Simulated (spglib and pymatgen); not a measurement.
Here is the system:

```xyz
4
Lattice="1.9844 1.1457 7.5077 -1.9844 1.1457 7.5077 0.0000 -2.2914 7.5077" Properties=species:S:1:pos:R:3 pbc="T T T"
Er     1.9844     1.1457     7.5077
Tl     0.0000     0.0000    11.2615
S      0.0000     0.0000     6.0346
S      0.0000     0.0000    16.4884
```

### Question
What is the symmetry of this crystal? Give space group, standard cell and sites.

### Answer
Trigonal, point group -3m, Pearson symbol hR4; the primitive cell holds 4 atoms. Sites, in one of the equivalent choices of origin:

Space group R-3m, hexagonal axes (No. 166); a = b = 3.9688 Å, c = 22.5230 Å, α = β = 90.00°, γ = 120.00°

| atom | site | symmetry | x | y | z |
|---|---|---|---|---|---|
| Er | 3a | -3m | 0.0000 | 0.0000 | 0.0000 |
| Tl | 3b | -3m | 0.0000 | 0.0000 | 0.5000 |
| S | 6c | 3m | 0.0000 | 0.0000 | 0.2679 |

Structure: Materials Project mp-4123, relaxed with DFT. (spglib and pymatgen; tolerance 0.01 Å.)
